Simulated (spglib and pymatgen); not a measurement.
## Sm2O3 structure problem

```
CELL_PARAMETERS angstrom
      7.10930    -1.80909     0.00000
      7.10930     1.80909     0.00000
     -1.51932     0.00000     8.72888
ATOMIC_POSITIONS crystal
  Sm 0.03383 0.03383 0.81168
  Sm 0.96617 0.96617 0.18832
  Sm 0.30979 0.30979 0.86242
  Sm 0.69021 0.69021 0.13758
  Sm 0.36506 0.36506 0.51189
  Sm 0.63494 0.63494 0.48811
  O  0.50000 0.50000 0.00000
  O  0.52680 0.52680 0.65575
  O  0.47320 0.47320 0.34425
  O  0.20334 0.20334 0.62610
  O  0.79666 0.79666 0.37390
  O  0.17526 0.17526 0.97219
  O  0.82474 0.82474 0.02781
  O  0.12895 0.12895 0.28489
  O  0.87105 0.87105 0.71511
```

Convert this structure to an XYZ file.


```xyz
15
Lattice="7.1093 -1.8091 0.0000 7.1093 1.8091 0.0000 -1.5193 0.0000 8.7289" Properties=species:S:1:pos:R:3 pbc="T T T"
Sm    -0.7522     0.0000     7.0851
Sm    13.4515     0.0000     1.6438
Sm     3.0945     0.0000     7.5280
Sm     9.6048     0.0000     1.2009
Sm     4.4129     0.0000     4.4682
Sm     8.2864     0.0000     4.2607
O      7.1093     0.0000     0.0000
O      6.4941     0.0000     5.7240
O      6.2052     0.0000     3.0049
O      1.9400     0.0000     5.4652
O     10.7593     0.0000     3.2637
O      1.0149     0.0000     8.4861
O     11.6844     0.0000     0.2428
O      1.4007     0.0000     2.4868
O     11.2986     0.0000     6.2421
```

Coordinates from mp-1745 of the Materials Project (computed, not measured). (spglib and pymatgen; tolerance 0.01 Å.)
